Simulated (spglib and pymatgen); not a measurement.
# Tl₃PbBr₅: one structure

An unreduced description of a crystal follows.

```yaml
crystal:
  lattice:
    - [-11.97801, -4.65596, 12.57390]
    - [-13.99305, 1.76259, 6.41339]
    - [-19.15645, 2.18206, -4.96767]
  atoms:
    - { symbol: Br, position: [0.10122, 0.82949, 0.66845] }
    - { symbol: Br, position: [0.39642, 0.30389, 0.16845] }
    - { symbol: Br, position: [0.60222, 0.09649, 0.80935] }
    - { symbol: Br, position: [0.77402, 0.96159, 0.34825] }
    - { symbol: Br, position: [0.82322, 0.33539, 0.18635] }
    - { symbol: Br, position: [0.24382, 0.80589, 0.16095] }
    - { symbol: Br, position: [0.59042, 0.15929, 0.00755] }
    - { symbol: Br, position: [0.58542, 0.61769, 0.50755] }
    - { symbol: Br, position: [0.23882, 0.35749, 0.66095] }
    - { symbol: Br, position: [0.74602, 0.31779, 0.82025] }
    - { symbol: Br, position: [0.43282, 0.43589, 0.50005] }
    - { symbol: Br, position: [0.72802, 0.37109, 0.00005] }
    - { symbol: Br, position: [0.11902, 0.52179, 0.98215] }
    - { symbol: Br, position: [0.71022, 0.72639, 0.68635] }
    - { symbol: Br, position: [0.65202, 0.44869, 0.35915] }
    - { symbol: Br, position: [0.00602, 0.35679, 0.48215] }
    - { symbol: Br, position: [0.17722, 0.47329, 0.30935] }
    - { symbol: Br, position: [0.22702, 0.92189, 0.85915] }
    - { symbol: Br, position: [0.05522, 0.20839, 0.32025] }
    - { symbol: Br, position: [0.08322, 0.45259, 0.84825] }
    - { symbol: Pb, position: [0.04422, 0.97609, 0.00795] }
    - { symbol: Pb, position: [0.13242, 0.79929, 0.50795] }
    - { symbol: Pb, position: [0.69682, 0.08229, 0.16055] }
    - { symbol: Pb, position: [0.78502, 0.08269, 0.66055] }
    - { symbol: Tl, position: [0.31542, 0.05949, 0.64565] }
    - { symbol: Tl, position: [0.41802, 0.62329, 0.67035] }
    - { symbol: Tl, position: [0.08342, 0.50249, 0.17035] }
    - { symbol: Tl, position: [0.69262, 0.73189, 0.52285] }
    - { symbol: Tl, position: [0.13662, 0.16509, 0.14565] }
    - { symbol: Tl, position: [0.41122, 0.80229, 0.99815] }
    - { symbol: Tl, position: [0.09562, 0.88129, 0.80975] }
    - { symbol: Tl, position: [0.14462, 0.67789, 0.35875] }
    - { symbol: Tl, position: [0.51382, 0.98389, 0.02285] }
    - { symbol: Tl, position: [0.73362, 0.69429, 0.85875] }
    - { symbol: Tl, position: [0.74582, 0.01229, 0.49815] }
    - { symbol: Tl, position: [0.68462, 0.68689, 0.30975] }
```

Q: What is the symmetry of this crystal? Give space group, standard cell and sites.

A: Orthorhombic, point group 222, Pearson symbol oP36; the primitive cell holds 36 atoms. Sites, in one of the equivalent choices of origin:

Space group P2₁2₁2₁ (No. 19); a = 8.553 Å, b = 9.122 Å, c = 15.493 Å, α = β = γ = 90.00°

```json
[
 {"atom": "Tl", "site": "4a", "symmetry": "1", "x": "0.2255", "y": "0.2055", "z": "0.0527"},
 {"atom": "Tl", "site": "4a", "symmetry": "1", "x": "0.4139", "y": "0.3327", "z": "0.4777"},
 {"atom": "Tl", "site": "4a", "symmetry": "1", "x": "0.0614", "y": "0.5894", "z": "0.2866"},
 {"atom": "Pb", "site": "4a", "symmetry": "1", "x": "0.0763", "y": "0.0441", "z": "0.7943"},
 {"atom": "Br", "site": "4a", "symmetry": "1", "x": "0.2640", "y": "0.1546", "z": "0.6501"},
 {"atom": "Br", "site": "4a", "symmetry": "1", "x": "0.2749", "y": "0.2875", "z": "0.2741"},
 {"atom": "Br", "site": "4a", "symmetry": "1", "x": "0.5842", "y": "0.1476", "z": "0.1348"},
 {"atom": "Br", "site": "4a", "symmetry": "1", "x": "0.3979", "y": "0.0565", "z": "0.8890"},
 {"atom": "Br", "site": "4a", "symmetry": "1", "x": "0.4233", "y": "0.5025", "z": "0.0233"}
]
```

Structure: Materials Project mp-27451, relaxed with DFT. (spglib and pymatgen; tolerance 0.01 Å.)
